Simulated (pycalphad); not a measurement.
Source of the numbers: pycalphad with the COST 507 light-alloy database (1999); pressure 1 atm. The data set is of 1999 and partly superseded.

Molar enthalpy of Sn-0.32Zn (at.%) in equilibrium (SER reference):

```tsv
T (K)	H (kJ/mol)	phases
650	17.23	liquid
630	16.66	liquid
610	16.08	liquid
590	15.51	liquid
570	14.93	liquid
550	14.35	liquid
530	13.77	liquid
520	13.47	liquid
510	13.18	liquid
490	5.62	bct (Sn) + liquid
480	5.23	bct (Sn)
470	4.93	bct (Sn)
450	4.33	bct (Sn)
430	3.74	bct (Sn)
410	3.16	bct (Sn)
390	2.58	bct (Sn)
370	2.01	bct (Sn) + hcp (Zn)
350	1.44	bct (Sn) + hcp (Zn)
330	0.89	bct (Sn) + hcp (Zn)
310	0.34	bct (Sn) + hcp (Zn)
```

Cooling from 510 K to 480 K, across the freezing range, releases 7.9 kJ/mol, or 67.0 J/g. The slope is 30 J/(mol K) in the liquid and 30 J/(mol K) just below the solidus, where it includes any heat of precipitation. Liquidus 504 K, solidus 487 K. Changes were sought between steps of 10 K, so a narrower field can be missed.
